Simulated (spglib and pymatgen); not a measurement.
SrBiIO₂ in Cmcm

Space group Cmcm (No. 63); a = 5.9501 Å, b = 13.8672 Å, c = 5.8233 Å, α = β = γ = 90.00°

```json
[
 {"atom": "Sr", "site": "4c", "symmetry": "m2m", "x": "0.0000", "y": "0.0929", "z": "0.2500"},
 {"atom": "Bi", "site": "4c", "symmetry": "m2m", "x": "0.0000", "y": "0.4271", "z": "0.2500"},
 {"atom": "I", "site": "4c", "symmetry": "m2m", "x": "0.0000", "y": "0.2449", "z": "0.7500"},
 {"atom": "O", "site": "8e", "symmetry": "2..", "x": "0.2673", "y": "0.0000", "z": "0.0000"}
]
```

Q: Expand the sites to the full conventional cell.

A: 20 atoms, in fractional coordinates:

```json
[
 {"atom": "Sr", "x": "0.0000", "y": "0.0929", "z": "0.2500"},
 {"atom": "Sr", "x": "0.0000", "y": "0.9071", "z": "0.7500"},
 {"atom": "Sr", "x": "0.5000", "y": "0.4071", "z": "0.7500"},
 {"atom": "Sr", "x": "0.5000", "y": "0.5929", "z": "0.2500"},
 {"atom": "Bi", "x": "0.0000", "y": "0.4271", "z": "0.2500"},
 {"atom": "Bi", "x": "0.0000", "y": "0.5729", "z": "0.7500"},
 {"atom": "Bi", "x": "0.5000", "y": "0.0729", "z": "0.7500"},
 {"atom": "Bi", "x": "0.5000", "y": "0.9271", "z": "0.2500"},
 {"atom": "I", "x": "0.0000", "y": "0.2449", "z": "0.7500"},
 {"atom": "I", "x": "0.0000", "y": "0.7551", "z": "0.2500"},
 {"atom": "I", "x": "0.5000", "y": "0.2551", "z": "0.2500"},
 {"atom": "I", "x": "0.5000", "y": "0.7449", "z": "0.7500"},
 {"atom": "O", "x": "0.2327", "y": "0.5000", "z": "0.0000"},
 {"atom": "O", "x": "0.2327", "y": "0.5000", "z": "0.5000"},
 {"atom": "O", "x": "0.2673", "y": "0.0000", "z": "0.0000"},
 {"atom": "O", "x": "0.2673", "y": "0.0000", "z": "0.5000"},
 {"atom": "O", "x": "0.7327", "y": "0.0000", "z": "0.0000"},
 {"atom": "O", "x": "0.7327", "y": "0.0000", "z": "0.5000"},
 {"atom": "O", "x": "0.7673", "y": "0.5000", "z": "0.0000"},
 {"atom": "O", "x": "0.7673", "y": "0.5000", "z": "0.5000"}
]
```

The structure is the DFT-relaxed one (GGA, GGA+U or r2SCAN) of Materials Project entry mp-552547. (spglib and pymatgen; tolerance 0.01 Å.)
